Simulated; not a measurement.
Spin states of [Sb(Me)3]+, started from a rough parent molecule geometry. Each multiplicity (2, 4) was relaxed separately from this start (or a copy with other small noise):

```xyz
13

Sb     0.0124     0.0165     1.2381
C      0.2034    -1.8082     0.0776
H      0.8485    -2.5159     0.5957
H      0.6024    -1.6251    -0.9097
H     -0.8102    -2.2512    -0.0292
C      1.4854     1.0769     0.0231
H      2.4749     0.6957     0.2492
H      1.4309     2.1352     0.2774
H      1.2558     0.9069    -0.9736
C     -1.6633     0.7665     0.0139
H     -2.6003     0.2315     0.2765
H     -1.4078     0.5656    -1.0557
H     -1.8320     1.8057     0.2167
```

Charge 1. Energies are electronic, without zero-point terms. Only these multiplicities were tried. The multiplicity alone is fixed; the spatial state is the one that the search reached.

Results with PBE0/def2-TZVP with def2 ECPs (unrestricted):

| state | ΔE (kcal/mol) | <S²> | point group | bonding | Hessian |
|---|---|---|---|---|---|
| doublet | 0.0 | 0.75 | C3v | same bonds, pyramidal, angles summing to 329° | minimum |
| quartet | 75.6 | 3.76 | C1 | complex of C2H6Sb + CH3 (closest contact H···H 2.7 Å, total charge +1) | minimum of the loosely bound pieces |

- doublet: distances Sb1–C2 2.118 Å, Sb1–C6 2.118 Å, Sb1–C10 2.118 Å; angles at Sb1 110, 110, 110°.
- quartet: distances Sb1–C2 2.150 Å, Sb1–C6 2.150 Å; angles at Sb1 120°.

Spin–orbit coupling is left out, which matters for heavy atoms.
quartet: Which piece holds the charge and spin is not read from the run.
quartet: Distances between the pieces and their soft modes are only loosely converged.
